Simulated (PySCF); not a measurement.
Gas-phase reaction: 4 CuH + O₂ → 4 Cu + 2 H₂O

Energies from PySCF (xtb for GFN2), thermal terms from the rigid-rotor harmonic-oscillator model, ideal gas at 1 bar. † marks an energy on the PBE0/def2-TZVP geometry and frequencies; other levels use their own. 6-31G* has spherical d functions here. Open shells (unrestricted): O₂ (multiplicity 3), Cu (multiplicity 2); the rest are closed-shell singlets. GFN2 has no spin-polarisation term. B3LYP is the form with VWN-RPA correlation. Cu: all electrons, no relativistic terms.

GFN2-xTB gives ΔH°(298 K) = 964 kJ.

Task: What do HF/6-31G*, B3LYP/def2-TZVP†, ωB97X-V/def2-TZVP† give?

Result: HF/6-31G*: -253 kJ; B3LYP/def2-TZVP†: -296 kJ; ωB97X-V/def2-TZVP†: -273 kJ. For scale, ΔH°(298 K) is 964 kJ at this level, -268 kJ at ωB97M-V/def2-TZVP†, and runs from -567 to 964 kJ over the 20 levels computed († marks an energy on the PBE0/def2-TZVP geometry).
